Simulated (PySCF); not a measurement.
Gas-phase reaction: 2 SiOCl₂ → 2 Si + 4 Cl + O₂

Computed with PySCF and rigid-rotor harmonic-oscillator thermochemistry at 1 bar. † marks an energy on the PBE0/def2-TZVP geometry and frequencies; other levels use their own. MP2 and CCSD(T) freeze the core. Open shells (unrestricted): Si (multiplicity 3), Cl (multiplicity 2), O₂ (multiplicity 3); the rest are closed-shell singlets. Spin-orbit splitting is ignored; it lowers the true energy and changes the entropy of Si, Cl. SiOCl₂: computed as isolated molecules; such fragments, hydroxides, amides, oligomers or adducts are transient or little studied in the gas. MP2 isn't extrapolated to the basis-set limit. CCSD(T) isn't extrapolated to the basis-set limit.

PBE/def2-SVP gives ΔH°(298 K) = 2204 kJ.

Q: What do CCSD(T)/def2-SVP†, MP2/def2-SVP†, ωB97M-V/def2-TZVP† give?

A: CCSD(T)/def2-SVP†: 1994 kJ; MP2/def2-SVP†: 2117 kJ; ωB97M-V/def2-TZVP†: 2315 kJ. For scale, ΔH°(298 K) is 2204 kJ at this level, 2315 kJ at ωB97M-V/def2-TZVP†, and runs from 1527 to 2829 kJ over the 20 levels computed († marks an energy on the PBE0/def2-TZVP geometry).
